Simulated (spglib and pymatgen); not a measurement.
SrLiGaF$_{6}$: one structure

```
CELL_PARAMETERS angstrom
      5.23190     0.00000     0.00000
     -2.61595     4.53096     0.00000
      0.00000     0.00000    10.46802
ATOMIC_POSITIONS crystal
  Li 0.33333 0.66667 0.75000
  Li 0.66667 0.33333 0.25000
  Sr 0.00000 0.00000 0.50000
  Sr 0.00000 0.00000 0.00000
  Ga 0.66667 0.33333 0.75000
  Ga 0.33333 0.66667 0.25000
  F  0.64111 0.01895 0.64532
  F  0.35889 0.98105 0.35468
  F  0.98105 0.62216 0.64532
  F  0.01895 0.37784 0.35468
  F  0.37784 0.35889 0.64532
  F  0.62216 0.64111 0.35468
  F  0.98105 0.35889 0.85468
  F  0.01895 0.64111 0.14532
  F  0.37784 0.01895 0.85468
  F  0.62216 0.98105 0.14532
  F  0.64111 0.62216 0.85468
  F  0.35889 0.37784 0.14532
```

Question: Give the reciprocal lattice vectors (with 2π) and the volume of the Brillouin zone.

Answer: rows in 1/Å:
```
1.2009  0.6934  0.0000
0.0000  1.3867  0.0000
0.0000  0.0000  0.6002
```

Zone volume 0.9996 Å⁻³.

Question: How many irreducible k-points remain of a Γ-centred 12×12×4 mesh, with time reversal?

Answer: 69 of 576.

Question: Give a standard band path and its points in this reciprocal basis.

Answer: This is not unique; one that fits is the path of Hinuma et al. (seekpath, lattice type hP1): Γ–M, M–K, K–Γ, Γ–A, A–L, L–H, H–A, L–M, H–K, K–H_2.

| point | k1 | k2 | k3 |
|---|---|---|---|
| Γ | 0.0000 | 0.0000 | 0.0000 |
| M | 0.5000 | 0.0000 | 0.0000 |
| K | 0.3333 | 0.3333 | 0.0000 |
| A | 0.0000 | 0.0000 | 0.5000 |
| L | 0.5000 | 0.0000 | 0.5000 |
| H | 0.3333 | 0.3333 | 0.5000 |
| H_2 | 0.3333 | 0.3333 | -0.5000 |

Coordinates from mp-1208619 of the Materials Project (computed, not measured). Worked out with spglib and pymatgen to 0.01 Å.
